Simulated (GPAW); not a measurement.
Band structure of SrAuO2 (P1, 8 atoms in the cell).

```
CELL_PARAMETERS angstrom
      3.58483    -4.98205     0.00000
      3.58483     4.98205     0.00000
     -0.00199     0.00000     3.67160
ATOMIC_POSITIONS crystal
  Sr 0.50063 0.02260 0.99191
  Sr 0.01289 0.50479 0.01435
  Au 0.00292 0.99796 0.51409
  Au 0.50713 0.50055 0.48735
  O  0.68893 0.28408 0.47048
  O  0.30783 0.71523 0.51589
  O  0.72707 0.73102 0.80805
  O  0.25261 0.24378 0.19789
```

Computed with LDA (Perdew-Wang 92), GPAW PAW datasets LDA (gpaw-data 1.0.1) (plane waves; GPAW).

Settings: mode = pw; ecut = 950 eV; xc = LDA; kpts = 3 3 5; mesh shift (steps) = 0 0 0; occupations.name = fermi-dirac; occupations.width = 0 eV; nbands = -6; convergence.density = 1e-05 e/electron; convergence.bands = -4; symmetry.symmorphic = false; symmetry.tolerance = 0.0005; maxiter = 100; bandpath_npoints = 40.

The starting cell comes from a database of computed structures (which also holds hypothetical and non-ambient phases and stackings), without a prior relaxation at this level. Its atoms were displaced at random from the sites of space group no. 12. Spin-orbit coupling is off.

Q: Predict the gap along the standard path and the places of the band edges.

A: The gap along the path is 1.47 eV, from X to a point between Y1 and X; the smallest direct gap on it is 1.54 eV. Another conduction valley lies within 0.1 eV, so the order of the valleys is not sure.

Levels in eV from the top of the valence band on the SCF mesh, bands 30 to 37:
| point | 30 | 31 | 32 | 33 | 34 | 35 | 36 | 37 |
|---|---|---|---|---|---|---|---|---|
| Γ | -1.13 | -0.89 | -0.69 | -0.41 | 1.66 | 2.79 | 4.15 | 5.13 |
| Y | -1.04 | -0.65 | -0.57 | -0.42 | 1.95 | 3.43 | 4.78 | 5.45 |
| F | -1.04 | -0.65 | -0.57 | -0.42 | 1.95 | 3.43 | 4.78 | 5.45 |
| H | -1.04 | -0.65 | -0.57 | -0.42 | 1.95 | 3.43 | 4.78 | 5.45 |
| Z | -0.87 | -0.50 | -0.21 | 0.04 | 2.74 | 3.42 | 3.88 | 4.70 |
| I | -1.07 | -0.71 | -0.52 | -0.40 | 2.12 | 4.06 | 4.56 | 5.25 |
| Y1 | -1.04 | -0.65 | -0.57 | -0.42 | 1.95 | 3.43 | 4.78 | 5.45 |
| X | -1.33 | -0.40 | -0.12 | 0.08 | 1.65 | 3.68 | 3.93 | 4.01 |
